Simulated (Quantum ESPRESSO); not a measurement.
## Quadrupole interaction in Cs$_{2}$InBiCl$_{6}$

```
BiCs2InCl6
1.0
    0.00000     5.73828     5.73828
    5.73828     0.00000     5.73828
    5.73828     5.73828     0.00000
Cs In Bi Cl
2 1 1 6
Cartesian
  8.60742   8.60742   8.60742
  2.86914   2.86914   2.86914
  5.73828   5.73828   5.73828
  0.00000   0.00000   0.00000
  2.73200   5.73828   5.73828
  8.74456   5.73828   5.73828
  5.73828   2.73200   5.73828
  5.73828   8.74456   5.73828
  5.73828   5.73828   2.73200
  5.73828   5.73828   8.74456
```
Geometry: a computed entry of the Materials Project; it was not checked against measured cells. It is Cs2InBiCl6 in Fm-3m; whether this form has been observed was not checked. Stability against distortions was not tested.

Convention: |Vzz| is the largest principal value, η_Q = (Vxx − Vyy)/Vzz, |C_Q| = |eQVzz/h|. Cores are frozen. Against all-electron runs on small test molecules, this scheme's |Vzz| missed by −3 to −9 % on Cl.

Quadrupole moments taken as inputs (sizes, barn, from the tables of PySCF and pymatgen): ¹³³Cs 0.00343, ¹¹⁵In 0.77, ²⁰⁹Bi 0.516, ³⁵Cl 0.0817.

### Question
What do the calculations give at each independent site (field gradients by PBE PAW (JTH datasets; density from pw.x of a modified build of Quantum ESPRESSO, gradients reconstructed from it by a script), 25 Ha, k-mesh 4×4×4 through Γ)?

### Answer
```csv
site,site symmetry,Vzz (a.u.),η_Q,∣C_Q∣ (MHz)
"Cs (atoms 1, 2)",-43m,0,–,0 (¹³³Cs)
In (atom 3),m-3m,0,–,0 (¹¹⁵In)
Bi (atom 4),m-3m,0,–,0 (²⁰⁹Bi)
"Cl (atoms 5, 6, 7, 8, 9, 10)",4mm,1.116,0.00,21.4 (³⁵Cl)
```
